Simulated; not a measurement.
# Sc2NF2 monolayer: phonons and vibrational spectra, part 2 of 2

Wanted: phonon frequencies of Sc2NF2 monolayer and what follows from them.

DFT PBE, scalar-relativistic, plane waves, PAW; PAW set soft_1.

So far. Step 3 (Tight relaxation): The largest force component left is 0.44 meV/Å, within the tolerances set. Step 4 (Modes at Γ): Before it was imposed, the acoustic sum rule was missed by 4.1e-5 eV/Å². Small misses are needed for a sound result but don't prove that mesh and cutoff are converged. The lowest optical mode is real, 168 cm⁻¹.

## Step 5: Phonons on a q mesh

Stability and thermal properties need the whole zone. Linear response on a 6×6×1 q mesh gives force constants as far as a supercell of that size would.

File input.yaml:

```yaml
crystal:
  lattice:
    - [3.1965550673, 0.0, 0.0]
    - [-1.5982775336, 2.7682978929, 0.0]
    - [0.0, 0.0, 33.2]
  atoms:
    - { symbol: "N", position: [0.0, 0.0, 0.3012048193] }
    - { symbol: Sc, position: [0.3333333333, 0.6666666667, 0.3380581579] }
    - { symbol: Sc, position: [0.6666666667, 0.3333333333, 0.2643514806] }
    - { symbol: F, position: [0.6666666667, 0.3333333333, 0.3739954509] }
    - { symbol: F, position: [0.3333333333, 0.6666666667, 0.2284141877] }
  periodic: [true, true, false]
kpoints:
  mp_grid: { grid: [12, 12, 1] }
hamiltonian:
  xc: pbe
  pseudopotentials: { kind: paw, paw: { folder: soft_1 } }
scf:
  occupations: { method: methfessel_paxton, width: 0.2 }
output:
  eigenvalues: true
phonons:
  method: dfpt
  qmesh: [6, 6, 1]
  temperatures: { t_max: 1000, t_step: 50 }
  qpath:
    path:
      - [0.0, 0.0, 0.0]
      - [0.5, 0.0, 0.0]
      - [0.33333333, 0.33333333, 0.0]
      - [0.0, 0.0, 0.0]
    npoints: 10
```

Started as:

```
$ dft run input.yaml --threads 4 --pin off --max-ram 16384MiB --backend cpu --events-out ev --progress --plain --runs-dir out
```

The job ended after 28 min (4 threads of Arm Neoverse V1, shared host; peak memory 2.7 GiB).

This step gave:

- sum-rule residual before enforcement: 7.46e-5 eV/Å²
- lowest frequency on the path: 0 cm⁻¹
- highest frequency on the path or at a solved wavevector: 547.1 cm⁻¹
- mean frequency: 307.6 cm⁻¹
- lowest mode on the q mesh (acoustic modes at Γ apart): 56.81 cm⁻¹
- zero-point energy per atom: 57.2 meV
- heat capacity at 300 K: 20.59 J/(mol atoms K)
- vibrational entropy at 300 K: 19.70 J/(mol atoms K)
- edges of the widest gap between branches, on path and mesh: 328.5, 355.7 cm⁻¹

Frequencies (cm⁻¹) solved at each irreducible wavevector; negative means imaginary. Frequencies by wavevector, by row:

```
q in reciprocal lattice units  star  mode 1  mode 2  mode 3  mode 4  mode 13  mode 14  mode 15
                        0 0 0     1       0       0       0   167.9    504.4    504.4    547.1
                   0 0.1667 0     6    56.8    95.5   147.9   179.6    498.4    499.2    525.7
                   0 0.3333 0     6   150.3   168.8   203.9   206.6    477.1    486.8    507.9
                     0 -0.5 0     3   205.4   216.7   217.2     218    486.2    494.6    522.9
              0.1667 0.1667 0     6   124.7   157.6   197.6   205.9    481.7    488.8    508.7
              0.1667 0.3333 0    12   197.5   209.8   223.1   233.8    480.4    490.9    510.7
              0.3333 0.3333 0     2   230.1   230.1   248.3   248.3    484.8    504.2    504.2
```

Interpolated from a 6×6×1 q mesh. The phonon branches at the labelled points (cm⁻¹):

```
  point  branch 1  branch 2  branch 3  branch 4  branch 12  branch 13  branch 14  branch 15
      Γ         0         0         0       168        487        504        504        547
halfway       104       137       191       192        397        480        492        515
      M       205       217       217       218        395        486        495        523
halfway       220       220       223       232        380        485        486        521
      K       230       230       248       248        357        485        504        504
halfway       125       158       198       206        391        482        489        509
      Γ         0         0         0       168        487        504        504        547
```

The phonon density of states has structure finer than the step of the table below, so its rows give means over 20 cm⁻¹, whole bins alone (the curve runs from 2.5 to 548 cm⁻¹). Peaks (cm⁻¹: height): 222.5: 0.0693, 252.5: 0.108, 272.5: 0.158, 292.5: 0.131, 392.5: 0.0655, 487.5: 0.123, 507.5: 0.0623.

Tetrahedra on a 24×24×1 mesh, mean over bins of 5 cm-1. Interpolated from a 6×6×1 q mesh. Phonon density of states against wavenumber; means over each step:

wavenumber (cm⁻¹), phonon density of states (1/cm⁻¹/cell) and a bar:
```
       20      0.002 
       40      0.003 #
       60      0.004 #
       80      0.005 #
      100      0.006 #
      120      0.008 ##
      140      0.010 ##
      160      0.014 ###
      180      0.029 #######
      200      0.048 ###########
      220      0.061 ##############
      240      0.057 #############
      260      0.075 #################
      280      0.131 ##############################
      300      0.041 #########
      320      0.004 #
      340      0.000 
      360      0.027 ######
      380      0.037 ########
      400      0.027 ######
      420      0.005 #
      440      0.002 
      460      0.001 
      480      0.061 ##############
      500      0.058 #############
      520      0.028 ######
```

The partial phonon density of states has structure finer than the step of the table below, so its rows give means over 25 cm⁻¹, whole bins alone (the curve runs from -10 to 574 cm⁻¹). Peaks (cm⁻¹: height): F 254.2: 0.0575, 272.6: 0.0839, 393.7: 0.0224; N 485.4: 0.0921; Sc 217.5: 0.0370, 254.2: 0.0283, 276.3: 0.0612, 393.7: 0.0233.

Phonopy on the run's constants, 21x21x1 mesh, Gaussian sigma 4.2 cm-1. Interpolated from a 6×6×1 q mesh. Partial phonon density of states against wavenumber; means over each step; values in 1/cm⁻¹/cell:

```
wavenumber (cm⁻¹)        F        N       Sc
               25   6.6e-4   2.3e-4  0.00147
               50  0.00108   3.6e-4  0.00239
               75  0.00140   4.5e-4  0.00311
              100  0.00169   5.0e-4  0.00375
              125  0.00240   6.3e-4  0.00532
              150  0.00339   7.0e-4  0.00742
              175  0.00894   6.9e-4   0.0152
              200   0.0181   6.1e-4   0.0293
              225   0.0278   5.1e-4   0.0299
              250   0.0449   6.3e-4   0.0217
              275   0.0666  0.00115   0.0483
              300   0.0200   2.7e-4   0.0251
              325   3.1e-4   9.2e-7  0.00219
              350  0.00566   8.1e-5  0.00464
              375   0.0190  0.00113   0.0164
              400   0.0134  0.00138   0.0120
              425  0.00220   6.1e-4  0.00119
              450   5.6e-4   1.9e-4   6.5e-4
              475   6.4e-4   0.0357  0.00259
              500   6.4e-4   0.0557  0.00475
              525   3.1e-4   0.0174  0.00177
              550   6.7e-5  0.00107   3.2e-4
```

Harmonic thermodynamic functions per atom, from the density of states. Interpolated from a 6×6×1 q mesh. Thermodynamic functions, by row:

```
T (K)  F_vib (meV/atom)  S (J/mol-atom/K)  C_V (J/mol-atom/K)
    0              57.2                 0                   0
  100             56.09              3.53               7.684
  200             48.05             12.06               16.78
  300             31.45              19.7               20.59
  400              7.72             25.89                22.3
  500            -21.82             30.97               23.19
  600            -56.19             35.24                23.7
  700            -94.67             38.92               24.02
  800            -136.7             42.15               24.23
  900            -181.9             45.01               24.37
 1000            -229.9             47.58               24.48
```

Symmetry leaves 7 wavevectors to solve. The lowest mode among them, the acoustic zeros apart, lies at q = (0, 0.167, 0) and is real, 56.8 cm⁻¹.

## Step 6: Isotope substitution

An isotope changes the mass and not the force constants, so no new electronic calculation is needed; the shifts show which modes move this element.

The same force constants with the mass of N changed from 14.007 to 15.000 u (phonopy, no LO-TO term). Both lists are sorted by frequency; levels can cross, so a row need not hold one and the same mode. Modes under 3 cm⁻¹ are left out. Isotope shifts, by row, the first 40 of 57 rows:

```
         q  rank  natural mass (cm⁻¹)  changed mass (cm⁻¹)
     0 0 0     4                167.9                167.9
     0 0 0     5                167.9                167.9
     0 0 0     6                262.9                262.9
     0 0 0     7                274.4                274.2
     0 0 0     8                274.4                274.2
     0 0 0     9                276.5                276.5
     0 0 0    10                276.5                276.5
     0 0 0    11                424.1                420.9
     0 0 0    12                487.4                487.4
     0 0 0    13                504.4                489.6
     0 0 0    14                504.4                489.6
     0 0 0    15                547.1                534.5
0 0.1667 0     1                56.81                56.62
0 0.1667 0     2                95.54                95.26
0 0.1667 0     3                147.9                147.6
0 0.1667 0     4                179.6                179.6
0 0.1667 0     5                204.2                204.2
0 0.1667 0     6                241.2                241.1
0 0.1667 0     7                272.2                  272
0 0.1667 0     8                276.5                276.4
0 0.1667 0     9                283.6                283.5
0 0.1667 0    10                292.5                292.5
0 0.1667 0    11                403.7                402.2
0 0.1667 0    12                414.7                412.3
0 0.1667 0    13                498.4                483.4
0 0.1667 0    14                499.2                486.6
0 0.1667 0    15                525.7                511.6
0 0.3333 0     1                150.3                149.9
0 0.3333 0     2                168.8                168.6
0 0.3333 0     3                203.8                203.8
0 0.3333 0     4                206.6                206.6
0 0.3333 0     5                247.5                247.4
0 0.3333 0     6                250.7                250.6
0 0.3333 0     7                  268                  268
0 0.3333 0     8                272.5                272.3
0 0.3333 0     9                281.1                280.6
0 0.3333 0    10                290.1                290.1
0 0.3333 0    11                375.5                374.9
0 0.3333 0    12                394.7                394.6
0 0.3333 0    13                477.1                462.4
```

A mode of this element alone would shift by -3.37 %. The highest zone-centre frequency without the field goes from 547.1 to 534.5 cm⁻¹ (-2.3 %). The product of the frequency ratios over all optical modes at Γ is 0.912; the product rule, (m/m′)^(3k/2) (M′/M)^(3/2) with k = 1 such atoms and M the mass of the cell, gives 0.912.

## Step 7: Outcome

```yaml
space_group_after_relaxation_within_0p01_a: P-3m1
area_per_atom: 1.77 Å²
electronic_character: no gap on this mesh
highest_optical_mode_at_the_zone_centre_no_lo_to_term: 547 cm⁻¹
lowest_optical_zone_centre_mode: 168 cm⁻¹
lowest_mode_on_the_q_mesh_acoustic_modes_at_gamma_apart: 56.8 cm⁻¹
highest_frequency_on_the_path_or_at_a_solved_wavevector: 547 cm⁻¹
zero_point_energy_per_atom: 57.2 meV
heat_capacity_at_300_k: 20.6 J/(mol atoms K)
vibrational_entropy_at_300_k: 19.7 J/(mol atoms K)
imaginary_modes_on_the_6x6x1_q_mesh: none
```

**Reading.** The structure is a minimum as far as tested: no mode is imaginary at the 7 irreducible wavevectors of the 6×6×1 mesh, and the softest away from the acoustic zeros lies at 57 cm⁻¹. The optical modes at Γ span 168 to 547 cm⁻¹. The highest mode in this list at Γ, 547.1 cm⁻¹, is mostly motion of N (70 % of the kinetic energy). On the path and the mesh, the widest gap between branches runs from 328 to 356 cm⁻¹. With no gap, or one that is small against the smearing, the frequencies hang on the k mesh and the smearing, most of all near Kohn anomalies. The phonon runs are without spin polarisation, although the cell has an odd electron count. In a sheet or slab the interpolated bending branch near Γ is rough, since the rotational sum rule isn't imposed. The starting cell was built on a prototype and not taken from a measurement. These are harmonic frequencies at zero temperature: anharmonic shifts, linewidths and thermal expansion are left out.

[Logs are printed without paths, hosts, clocks, repeated set-up lines and the standing remarks that a program may print on its own settings, such as how far it seeks lower states.]

[Hosts, paths, dates, database ids (printed as entryN), source tags and the programs' standing remarks are cut or masked in the printed files.]
